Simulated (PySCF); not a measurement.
These are CAM-B3LYP-D3(BJ)/def2-TZVP (PySCF) values and carry that method's errors. All species are isolated molecules in the gas phase. Excitations are Tamm–Dancoff values on a coarser integration grid. The basis has no diffuse functions, so Rydberg states are missing or too high.

Reference species (SMILES): `[SiH2]=[SiH2]` (neutral, multiplicity 1).

| Item | Value |
|---|---|
| HOMO–LUMO gap | 6.30 eV |
| S1–T1 gap (TDA) | 2.45 eV |
| adiabatic ionisation energy (no zero-point term) | 7.82 eV |

Changed species: `BN`.

**Question.** What does the change do to the HOMO–LUMO gap, S1–T1 gap (TDA) and adiabatic ionisation energy (no zero-point term)?

**Answer.** the HOMO–LUMO gap goes up by 5.12 eV, to 11.42 eV; the S1–T1 gap (TDA) falls by 1.34 eV, to 1.11 eV; the adiabatic ionisation energy (no zero-point term) goes up by 2.76 eV, to 10.58 eV.
